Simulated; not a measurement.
**Rb3N (built on the sites of a database entry of Na3N): relaxing the cell for a phonon run**

Wanted: the relaxed cell of Rb3N (built on the sites of a database entry of Na3N).

Program: an electronic-structure code. Level of theory: DFT r2SCAN, scalar-relativistic, plane waves, PAW. Results are calculated unless marked as measured.

The structure was built from a prototype and need not be the compound's stable phase.

## Step 1: The structure

Symmetry: Fm-3m, No. 225, cubic system. The conventional cell has a = 7.853 Å, b = 7.853 Å, c = 7.853 Å, α = 90.00°, β = 90.00°, γ = 90.00°. Nearest to Rb lie 8 Rb at 3.40 Å. Nearest to Rb lie 4 N at 3.40 Å and 4 Rb at 3.40 Å. Nearest to N lie 8 Rb at 3.40 Å. Farther neighbours and most contacts between anions are not listed.

## Step 2: A coarse first look

A quick single point on a coarse mesh tells whether the cell has a gap and how far it is from rest, which sets the k mesh and smearing that follow.

Contents of input.yaml:

```yaml
crystal:
  lattice:
    - [0.0, 3.92644, 3.92644]
    - [3.92644, 0.0, 3.92644]
    - [3.92644, 3.92644, 0.0]
  atoms:
    - { symbol: Rb, position: [0.5, 0.5, 0.5] }
    - { symbol: Rb, position: [0.75, 0.75, 0.75] }
    - { symbol: Rb, position: [0.25, 0.25, 0.25] }
    - { symbol: "N", position: [0.0, 0.0, 0.0] }
kpoints:
  mp_grid: { grid: [4, 4, 4] }
hamiltonian:
  xc: r2scan
scf:
  occupations: { method: gaussian, width: 0.1 }
output:
  forces: true
  stress: true
  eigenvalues: true
```

Run with:

```
$ dft run input.yaml --threads 8 --pin off --max-ram 14336MiB --backend cpu --events-out ev --progress --plain --runs-dir out
```

Numbers of over 12 decimals in the logs are rounded to 6 here.

The program printed:

```text
Engine: dft, aarch64-unknown-linux-gnu
Pseudopotentials: kind: paw
Pseudopotential: Rb, paw, valence charge 9, recommended cutoff 500 eV (meta_gga), Rb.paw
Pseudopotential: N, paw, valence charge 5, recommended cutoff 500 eV (meta_gga), N.paw
Functional definition: r2SCAN
  parameter k0 = 0.174
  parameter k1 = 0.065
  parameter a1 = 4.9479
  exchange = r2scan_x(k0 = k0, k1 = k1, a1 = a1)
[...]
P = ⅓ Tr σ = -1.2060 GPa (-12.060 kbar)
--- Band table (eV; the first three rows and the last of 8) ---
  k-point 0: bands = [... 12 lower, -4.7784, 6.3393, 6.3393, 6.3393, 6.6996, 8.4313, 8.4313, 10.8614]
  k-point 1: bands = [... 12 lower, -4.6835, 5.8752, 6.2781, 6.2781, 8.1159, 9.1926, 9.1926, 10.0699]
  k-point 2: bands = [... 12 lower, -4.6241, 5.8902, 6.2649, 6.2649, 9.7310, 9.8827, 10.0749, 10.1275]
  k-point 7: bands = [... 12 lower, -4.6030, 6.1994, 6.1994, 6.4831, 9.0322, 9.3075, 9.3075, 9.5794]
[key lines of the parts left out:]
SCF converged after 8 iterations
Free energy (F): -10215.631104 eV
Fermi energy:    6.719689 eV
```

The job ended after 0.84 s (8 threads of Arm Neoverse V2, shared host; peak memory 0.71 GiB).

This step gave:

* pressure: -1.206 GPa
* volume per atom: 30.27 Å³
* gap on the k-mesh: 0 eV

The coarse mesh shows no gap and a pressure of -1.2 GPa.

## Step 3: Bringing the structure to rest, k-mesh 10×10×10, smearing width 0.1 eV

Harmonic phonons are second derivatives at a point where the forces vanish, and they are wanted at zero stress, so atoms and cell are relaxed first.

input.yaml, as its differences from that of step 2:

```diff
@@ -11,3 +11,3 @@
 kpoints:
-  mp_grid: { grid: [4, 4, 4] }
+  mp_grid: { grid: [10, 10, 10] }
 hamiltonian:
@@ -20 +20,6 @@
   eigenvalues: true
+relax:
+  adjacent_minimum: "off"
+  f_tol: 0.005
+  max_steps: 80
+  cell: { stress_tol: 0.05 }
```

The program printed:

```text
[...]
Crystal: 4 atoms, lattice volume = 121.067 Å³
Basis set: ecut = 500 eV, 3119 PW (Γ), exchange–correlation on 180×180×180 points (64 copies of the dense FFT grid, shifted against one another)
Bands: 20, of which v1, the nominal top of the filled ones, is band 16 counted from 1 (15 counted from 0)
Symmetry: 48 space group operations
[...]
k-points: 47 of 1000
[...]
SCF iter   1: F=—  HF=-10215.617554 eV  |F-HF|=—  |Δ(HF+E_count)|=         —  Δρ=8.07e-3  dr2=1.91e-1  dr2_τ=2.26e-2  ethr=1.77e-3  ⟨swp⟩=7.5  Hψ=5179  notcnv=0
[...]
SCF iter   7: F=-10215.633624 eV  HF=-10215.633624 eV  |F-HF|=7.42e-10  |Δ(HF+E_count)|=   1.11e-7  Δρ=1.09e-5  dr2=9.59e-8  dr2_τ=7.16e-9  ethr=3.13e-10  ⟨swp⟩=5.7  Hψ=5354  notcnv=0
SCF 1 converged in 7 iterations: F = -10215.633624 eV  dr2 = 9.59e-8
[...]
relax step   1: F+E_penalty+E_count = -10215.63362407 eV  Δ(F+E_penalty+E_count) = +0.000e0 eV  max|allowed force component| = 3.701e-17 eV/Å  Δτ_max = 0.0000 Å  P = -1.257 GPa  Ω = 121.067 Å³  (7 SCF iters, dr2 threshold 1.00e-7 eV, accepted)
Crystal: 4 atoms, lattice volume = 115.928 Å³
Basis set: ecut = 500 eV, 2891 PW (Γ), exchange–correlation on 180×180×180 points (64 copies of the dense FFT grid, shifted against one another)
[...]
iter 1 solved again at ethr=2.46e-5 eV; its pass at ethr=3.10e-3 eV (dr2=7.86e-3 eV) is discarded
[...]
SCF iter   7: F=-10215.667185 eV  HF=-10215.667185 eV  |F-HF|=4.74e-8  |Δ(HF+E_count)|=   6.23e-7  Δρ=5.04e-6  dr2=5.87e-8  dr2_τ=2.45e-9  ethr=1.25e-9  ⟨swp⟩=7.0  Hψ=4701  notcnv=0
SCF 2 converged in 7 iterations: F = -10215.667185 eV  dr2 = 5.87e-8
relax step   2: F+E_penalty+E_count = -10215.66718468 eV  Δ(F+E_penalty+E_count) = -3.356e-2 eV  max|allowed force component| = 2.012e-16 eV/Å  Δτ_max = 0.0000 Å  P = -0.755 GPa  Ω = 115.928 Å³  energy of the carried Pulay correction = +8.735e-4 eV  (7 SCF iters, dr2 threshold 4.00e-7 eV, accepted)
Crystal: 4 atoms, lattice volume = 108.976 Å³
Basis set: ecut = 500 eV, 2733 PW (Γ), exchange–correlation on 180×180×180 points (64 copies of the dense FFT grid, shifted against one another)
[...]
SCF iter   7: F=-10215.681375 eV  HF=-10215.681375 eV  |F-HF|=2.54e-8  |Δ(HF+E_count)|=   1.38e-6  Δρ=5.73e-6  dr2=5.50e-8  dr2_τ=4.01e-9  ethr=1.25e-9  ⟨swp⟩=7.1  Hψ=4786  notcnv=0
SCF 3 converged in 7 iterations: F = -10215.681375 eV  dr2 = 5.50e-8
relax step   3: F+E_penalty+E_count = -10215.68137480 eV  Δ(F+E_penalty+E_count) = -1.419e-2 eV  max|allowed force component| = 1.249e-16 eV/Å  Δτ_max = 0.0000 Å  P = +0.227 GPa  Ω = 108.976 Å³  energy of the carried Pulay correction = +2.118e-3 eV  (7 SCF iters, dr2 threshold 4.00e-7 eV, accepted)
[...]
relax step   4: F+E_penalty+E_count = -10215.68203715 eV  Δ(F+E_penalty+E_count) = -6.624e-4 eV  max|allowed force component| = 1.180e-16 eV/Å  Δτ_max = 0.0000 Å  P = -0.026 GPa  Ω = 110.507 Å³  energy of the carried Pulay correction = +1.837e-3 eV  (6 SCF iters, dr2 threshold 1.29e-7 eV, accepted)
Basis set: ecut = 500 eV, 2741 PW (Γ), exchange–correlation on 160×160×160 points (64 copies of the dense FFT grid, shifted against one another)
[...]
SCF iter   1: F=—  HF=-10215.680257 eV  |F-HF|=—  |Δ(HF+E_count)|=         —  Δρ=1.35e-4  dr2=1.93e-6  dr2_τ=1.52e-5  ethr=1.47e-6  ⟨swp⟩=3.1  Hψ=8047  notcnv=0
eigensolver tolerance schedule: the retry pair's looser diagonalisation over-reported the residual by 243.33 of it (diagonalisation noise at 0.13 of the residual, at the tolerance the schedule requests for it); recorded, not acted on — ethr = c·dr2/N_el stays at c = 1.0e-1
[...]
SCF iter   2: F=—  HF=-10215.680263 eV  |F-HF|=—  |Δ(HF+E_count)|=   5.85e-6  Δρ=7.01e-5  dr2=9.18e-7  dr2_τ=9.40e-7  ethr=6.02e-9  ⟨swp⟩=2.2  Hψ=1612  notcnv=0
[...]
SCF iter   7: F=-10215.680265 eV  HF=-10215.680265 eV  |F-HF|=3.64e-12  |Δ(HF+E_count)|=  2.00e-11  Δρ=5.10e-8  dr2=2.24e-12  dr2_τ=4.75e-13  ethr=1.00e-12  ⟨swp⟩=5.2  Hψ=3665  notcnv=0
SCF 5 converged in 7 iterations: F = -10215.680265 eV  dr2 = 2.24e-12
relax step   5: F+E_penalty+E_count = -10215.68026543 eV  Δ(F+E_penalty+E_count) = +1.772e-3 eV  max|allowed force component| = 1.712e-16 eV/Å  Δτ_max = 0.0000 Å  P = -0.027 GPa  Ω = 110.507 Å³  stress off target by 2.69e-2 GPa  SCF on the basis re-selected at this cell (its energy is not comparable with the rows above)  (7 SCF iters)
basis re-selected at this cell: Δ(F+E_penalty+E_count) = +1.772e-3 eV, ΔP = -0.001 GPa vs the last step (what re-selecting the basis moved, of the pressure what is left beyond the Pulay correction that the steps carried, after the strain that the cell walked since its last selection, with what the two solves' SCF thresholds leave and, on support functions, any second-order correction that the steps lacked; it is no measure of the basis error at this ecutwfc). The dense FFT grid was sized anew with the basis: this SCF ran on 40×40×40 points, the steps before it on 45×45×45, so part of this shift can come from that change (see relax.cell in the input reference). [rest of the remark cut]
SCF converged after 7 iterations
Free energy (F): -10215.680265 eV
[...]
Internal energy: -10215.680263 eV  (E = F + TS)
E sigma→0 (E₀):  -10215.680264 eV
Entropy (-TS):   -0.000003 eV (-0.001 meV/atom)
Fermi energy:    7.709668 eV
[...]
--- Stress (GPa, compression-positive) ---
       -0.026897      -0.000000      -0.000000
       -0.000000      -0.026897      -0.000000
       -0.000000       0.000000      -0.026897
  P = ⅓ Tr σ = -0.0269 GPa (-0.269 kbar)
--- Band table (eV; the first three rows and the last of 47) ---
  k-point 0: bands = [... 12 lower, -3.9672, 7.1016, 7.1016, 7.1016, 7.9078, 9.1352, 9.1352, 11.9839]
  k-point 1: bands = [... 12 lower, -3.9295, 6.9193, 7.0794, 7.0794, 8.2763, 9.2923, 9.2923, 11.7647]
  k-point 2: bands = [... 12 lower, -3.8577, 6.7482, 7.0389, 7.0389, 8.9644, 9.7189, 9.7189, 11.2846]
  k-point 46: bands = [... 12 lower, -3.7186, 6.9148, 7.1240, 7.3079, 9.9641, 10.0432, 10.5012, 10.6670]
--- Relaxed structure (4 steps of the walk, 4 accepted, 1 SCFs on fresh bases) ---
  F+E_penalty+E_count = -10215.68026543 eV   max|allowed force component| = 1.712e-16 eV/Å   (the final SCF, on the basis selected at the relaxed cell)
  cell:  # Å, volume = 110.5071 Å³
    - [0, 3.808787, 3.808787]
    - [3.808787, 0, 3.808787]
    - [3.808787, 3.808787, 0]
  atoms:
    - { symbol: Rb, position: [0.5, 0.5, 0.5] }
    - { symbol: Rb, position: [0.75, 0.75, 0.75] }
    - { symbol: Rb, position: [0.25, 0.25, 0.25] }
    - { symbol: N, position: [0, 0, 0] }
```

Run time: 9 s. Hardware: 8 threads; peak memory 0.9 GiB.

Step by step:

| step | energy less that of the first step (eV) | largest force component (eV/Å) | pressure (GPa) | volume (Å³) |
| --- | --- | --- | --- | --- |
| 1 | 0.0000 | 0.0000 | -1.26 | 121.07 |
| 2 | -0.0336 | 0.0000 | -0.76 | 115.93 |
| 3 | -0.0478 | 0.0000 | 0.23 | 108.98 |
| 4 | -0.0484 | 0.0000 | -0.03 | 110.51 |
| 5* | -0.0466 | 0.0000 | -0.03 | 110.51 |

Relaxation steps marked * repeat the geometry before them on a plane-wave basis chosen anew for their cell, so energy and pressure can jump there.

The run keeps the 48 symmetry operations that it works with, so distortions that break them were not tested.

| conventional cell, symmetrised | before | after | change |
| --- | --- | --- | --- |
| a (Å) | 7.853 | 7.618 | -3.0 % |
| b (Å) | 7.853 | 7.618 | -3.0 % |
| c (Å) | 7.853 | 7.618 | -3.0 % |
| volume (Å³/atom) | 30.27 | 27.63 | -8.7 % |

The relaxed structure:

```xyz
4
Lattice="0.0000 3.8088 3.8088 3.8088 0.0000 3.8088 3.8088 3.8088 0.0000" Properties=species:S:1:pos:R:3 pbc="T T T"
Rb    3.8088    3.8088    3.8088
Rb    5.7132    5.7132    5.7132
Rb    1.9044    1.9044    1.9044
N     0.0000    0.0000    0.0000
```

Numbers from this step:

| Item | Value |
| --- | --- |
| pressure | -0.02690 GPa |
| volume per atom | 27.63 Å³ |
| gap on the k-mesh | 0.4450 eV |
| direct gap on mesh | 0.8062 eV |

In this step the volume went from 30.27 to 27.63 Å³/atom.

## Step 4: Bringing the structure to rest, k-mesh 8×8×8, smearing width 0.02 eV

The relaxation is repeated from its end, on the mesh and smearing that suit the cell and gap now reached.

Contents of input.yaml:

```yaml
crystal:
  lattice:
    - [0.0, 3.8087868262, 3.8087868262]
    - [3.8087868262, 0.0, 3.8087868262]
    - [3.8087868262, 3.8087868262, 0.0]
  atoms:
    - { symbol: Rb, position: [0.5, 0.5, 0.5] }
    - { symbol: Rb, position: [0.75, 0.75, 0.75] }
    - { symbol: Rb, position: [0.25, 0.25, 0.25] }
    - { symbol: "N", position: [0.0, 0.0, 0.0] }
kpoints:
  mp_grid: { grid: [8, 8, 8] }
hamiltonian:
  xc: r2scan
scf:
  occupations: { method: gaussian, width: 0.02 }
output:
  forces: true
  stress: true
  eigenvalues: true
  write_density: true
  write_potential: true
  elf: true
  volumetric_format: npy
relax:
  adjacent_minimum: "off"
  f_tol: 0.005
  max_steps: 80
  cell: { stress_tol: 0.05 }
```

The program printed:

```text
[...]
Crystal: 4 atoms, lattice volume = 110.507 Å³
Basis set: ecut = 500 eV, 2741 PW (Γ), exchange–correlation on 160×160×160 points (64 copies of the dense FFT grid, shifted against one another)
Bands: 20, of which v1, the nominal top of the filled ones, is band 16 counted from 1 (15 counted from 0)
[... 1 set-up line left out ...]
[...]
k-points: 29 of 512
[...]
--- Relaxed structure (1 steps of the walk, 1 accepted, 1 SCFs on fresh bases) ---
[...]
cell:  # Å, volume = 110.5071 Å³
    - [0.0, 3.8087868262, 3.8087868262]
    - [3.8087868262, 0.0, 3.8087868262]
    - [3.8087868262, 3.8087868262, 0.0]
  atoms:
    - { symbol: Rb, position: [0.5, 0.5, 0.5] }
    - { symbol: Rb, position: [0.75, 0.75, 0.75] }
    - { symbol: Rb, position: [0.25, 0.25, 0.25] }
    - { symbol: N, position: [0.0, 0.0, 0.0] }
[key lines of the parts left out:]
SCF converged after 5 iterations
Free energy (F): -10215.680250 eV
Fermi energy:    7.686181 eV
P = ⅓ Tr σ = -0.0275 GPa (-0.275 kbar)
```

The job ended after 2.9 s (8 threads; peak memory 0.73 GiB; 20 s of CPU time).

Little changed from the start: no atom moved by 0.005 Å and no cell edge by 0.1 %.

Numbers from this step:

| Property | Result |
| --- | --- |
| pressure | -0.02754 GPa |
| gap on the k-mesh | 0.4449 eV |
| direct gap on mesh | 0.8061 eV |

Electrostatic potential energy in the ac plane of the conventional cell at fractional y = 0.000, with atoms of Rb and N within 0.2 Å of it. With pseudopotentials it is smooth inside the atoms' cores, unlike the true potential.

Ten even steps from '0' (-81 eV) to '9' (13 eV), each cell a mean:
```
369999986100489999984
799999988524789999998
999999998878899999999
999999999999999999999
999999999999999999999
999999999999999999999
999999999999999999999
788999999999999999988
358899999978999999874
016899999634899999840
006899999523799999720
037899999756999999851
678999999999999999886
889999999999999999988
999999999999999999999
999999999999999999999
999999999999999999999
999999999888899999999
999999998766889999999
579999987301589999996
259999986000379999973
```
Columns run along a (7.6 Å; values clipped at the 3rd and 97th percentile), rows up along c (7.6 Å), edges of the conventional cell, whose origin can differ from the input's. Atoms in or near the plane, at fractional coordinates: Rb at (0.50, 0.00), Rb at (0.00, 0.50), N at (0.00, 0.00), N at (0.50, 0.50).

ELF in the ac plane of the conventional cell at fractional y = 0.000, with atoms of Rb and N within 0.2 Å of it. It is the smooth field of the valence electrons, not physical close to the nuclei.

Ten even steps from '0' (0.02) to '9' (0.85), each cell a mean:
```
599751169836982036897
998641048999961025799
886420015898620013578
664200001233100001356
331000000000000000123
000000001333210000000
320000024666531000012
974100246888753100268
998301468999875201699
489611579957986303896
179611579835986303993
799501478989986302898
997200357899864101589
652000135777642000146
100000013455420000001
110000000111100000011
543100000011000000245
775310002566310002467
987530027999840014689
898741059978972036899
389751169714993036895
```
Columns run along a (7.6 Å), rows up along c (7.6 Å), edges of the conventional cell, whose origin can differ from the input's. Atoms in or near the plane, at fractional coordinates: Rb at (0.50, 0.00), Rb at (0.00, 0.50), N at (0.00, 0.00), N at (0.50, 0.50).

Valence density in the ac plane of the conventional cell at fractional y = 0.000, with atoms of Rb and N within 0.2 Å of it. It is the smooth field of the valence electrons, not physical close to the nuclei.

Values in e/Å³, 11 rows by 16 columns, each cell a mean:
```
2.2 0.9 0.2 0.1 0.0 0.2 0.9 1.8 1.8 1.3 0.3 0.1 0.1 0.1 0.5 1.8
0.3 0.2 0.1 0.0 0.0 0.0 0.2 0.4 0.5 0.2 0.1 0.0 0.0 0.1 0.1 0.2
0.1 0.0 0.0 0.0 0.0 0.0 0.0 0.1 0.1 0.0 0.0 0.0 0.0 0.0 0.0 0.1
0.2 0.1 0.0 0.0 0.0 0.1 0.1 0.1 0.2 0.1 0.1 0.0 0.0 0.0 0.1 0.2
1.6 1.0 0.2 0.1 0.1 0.1 0.4 1.2 1.5 0.6 0.2 0.1 0.0 0.1 0.7 1.5
1.6 1.7 0.4 0.1 0.1 0.2 0.7 2.6 3.1 1.3 0.3 0.1 0.1 0.2 1.2 1.9
1.3 0.7 0.2 0.0 0.0 0.1 0.3 0.7 0.9 0.4 0.1 0.1 0.0 0.1 0.4 1.1
0.1 0.1 0.0 0.0 0.0 0.0 0.1 0.1 0.1 0.1 0.1 0.0 0.0 0.0 0.1 0.1
0.1 0.1 0.0 0.0 0.0 0.0 0.0 0.1 0.1 0.1 0.0 0.0 0.0 0.0 0.1 0.1
0.5 0.2 0.1 0.0 0.0 0.1 0.3 0.7 0.8 0.4 0.1 0.0 0.0 0.1 0.2 0.4
2.7 1.1 0.2 0.1 0.1 0.2 1.1 1.9 1.7 1.5 0.4 0.1 0.1 0.1 0.6 2.3
```
Columns run along a (7.6 Å), rows up along c (7.6 Å), edges of the conventional cell, whose origin can differ from the input's. Atoms in or near the plane, at fractional coordinates: Rb at (0.50, 0.00), Rb at (0.00, 0.50), N at (0.00, 0.00), N at (0.50, 0.50).

In this step the volume went from 27.63 to 27.63 Å³/atom.

## Step 5: Relaxing to small forces for the phonons

Phonons need a cell at rest on their own settings, so the relaxation is repeated with tight tolerances on forces and stress on the k mesh and occupations of the first response run.

input.yaml, the sections that differ from step 4:

```yaml
scf:
  occupations: { method: fixed }
output:
  forces: true
  stress: true
  eigenvalues: true
relax:
  adjacent_minimum: "off"
  f_tol: 0.001
  max_steps: 60
  cell: { stress_tol: 0.01 }
# crystal, kpoints, hamiltonian: as in step 4
```

The program printed:

```text
[...]
Crystal: 4 atoms, lattice volume = 110.507 Å³
Basis set: ecut = 500 eV, 2741 PW (Γ), exchange–correlation on 160×160×160 points (64 copies of the dense FFT grid, shifted against one another)
Bands: 20, of which v1, the nominal top of the filled ones, is band 16 counted from 1 (15 counted from 0)
[... 1 set-up line left out ...]
[...]
k-points: 29 of 512
[...]
--- Relaxed structure (3 steps of the walk, 3 accepted, 1 SCFs on fresh bases) ---
[...]
cell:  # Å, volume = 110.3332 Å³
    - [0, 3.806789, 3.806789]
    - [3.806789, 0, 3.806789]
    - [3.806789, 3.806789, 0]
  atoms:
    - { symbol: Rb, position: [0.5, 0.5, 0.5] }
    - { symbol: Rb, position: [0.750000, 0.750000, 0.750000] }
    - { symbol: Rb, position: [0.25, 0.25, 0.25] }
    - { symbol: N, position: [0, 0, 0] }
[key lines of the parts left out:]
SCF converged after 6 iterations
Free energy (F): -10215.680259 eV
Fermi energy:    7.477667 eV
P = ⅓ Tr σ = 0.0000 GPa (0.000 kbar)
```

The job ended after 4.9 s (8 threads; peak memory 0.74 GiB; 34 s of CPU time).

Little changed from the start: no atom moved by 0.005 Å and no cell edge by 0.1 %.

Numbers from this step:

```
pressure           : 4.80e-5 GPa
gap on the k-mesh  : 0.4524 eV
volume per atom    : 27.58 Å³
direct gap on mesh : 0.8148 eV
```

The forces vanish by symmetry and the pressure is 0.000 GPa, within the tolerances set. The cell now holds 27.58 Å³/atom.

## Step 6: Summary of results

* space group after relaxation (within 0.01 Å): Fm-3m
* lattice constant a: 7.614 Å
* lattice constant b: 7.614 Å
* lattice constant c: 7.614 Å
* volume per atom: 27.6 Å³
* gap on the k-mesh: 0.452 eV

The forces vanish by symmetry and the pressure is 0.000 GPa, within the tolerances set. The cell now holds 27.58 Å³/atom. The relaxation keeps the symmetry of its start, so it says nothing on stability against lower symmetry. The starting cell was built on a prototype and not taken from a measurement, so the phase need not exist.

[Logs are printed without paths, hosts, clocks, repeated set-up lines and the standing remarks that a program may print on its own settings, such as how far it seeks lower states.]

[Hosts, paths, dates, database ids (printed as entryN), source tags and the programs' standing remarks are cut or masked in the printed files.]
